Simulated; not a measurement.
Input for the program: R-CCSD(T)/aug-cc-pV(T+d)Z on AlF, 2S+1 = 1, a spin state set in the input, which need not be the lowest, a point of a bond scan (R = 1.670 Å). Files ending in .json are basis or fitting sets from the Basis Set Exchange.

Input for the program:
```yaml
crystal:
  periodic: [false, false, false]
  atoms:
    - {symbol: F, position_ang: [0.00000000, 0.00000000, 0.00000000]}
    - {symbol: Al, position_ang: [0.00000000, 0.00000000, 1.67041200]}
basis:
  gaussian:
    orbitals: aug-cc-pV_T+d_Z.json
    pivot_positions_ang: [[0.00000000, 0.00000000, 0.00000000], [0.00000000, 0.00000000, 1.67041200]]
magnetization: {spin_polarized: false}
correlation: {method: ccsd_t, electrons: outside_noble_gas}
output: {orbitals: {seedname: ./end}}
```

The log:

```
Functional definition: HF
[...]
integrals: 0.11 GiB planned
703 factors; integrals over basis functions are off by at most 3.2e-4 eV
mean field: 0.19 GiB planned
mean field evaluation 1: about -9289.9778 eV, gradient 3.4e1 eV
mean field evaluation 2: about -9289.9780 eV, gradient 3.4e1 eV
mean field evaluation 4: about -9292.0051 eV, gradient 1.7e0 eV
mean field evaluation 8: about -9292.0222 eV, gradient 6.1e-5 eV
mean field evaluation 16: about -9292.0220 eV, gradient 9.2e-2 eV
mean field -9292.02216213 eV, -341.4755160996 hartree, gradient 2.2e-6 eV, S^2 0.000000; 0 other end points of the search recorded, 0 dependent functions left out
6 core orbitals not correlated
reference -9292.02216213 eV, -341.4755160996 hartree; 5, 5 occupied and 90, 90 virtual orbitals, 703 factors
second order -8.68883325 eV of doubles, -0.00000000 eV of singles
coupled cluster: 0.26 GiB planned
cycle   1  -8.59643163 eV  change    9.2e-2 eV  update   8.5e-2
cycle   2  -8.83992640 eV  change   -2.4e-1 eV  update   3.3e-2
cycle   3  -8.92313041 eV  change   -8.3e-2 eV  update   1.8e-2
cycle   4  -8.90839198 eV  change    1.5e-2 eV  update   3.3e-3
cycle   5  -8.90656975 eV  change    1.8e-3 eV  update   1.3e-3
cycle   6  -8.90774511 eV  change   -1.2e-3 eV  update   3.7e-4
cycle   7  -8.90763916 eV  change    1.1e-4 eV  update   1.3e-4
cycle   8  -8.90754687 eV  change    9.2e-5 eV  update   4.2e-5
cycle   9  -8.90755202 eV  change   -5.2e-6 eV  update   1.4e-5
cycle  10  -8.90756272 eV  change   -1.1e-5 eV  update   4.9e-6
perturbative correction -0.28614611 eV, -0.0105156757 hartree
Total energy: -9301.21587096 eV, -341.8133786674 hartree
```

The calculation finished and met its thresholds.

Cost: very roughly 7 core-seconds.
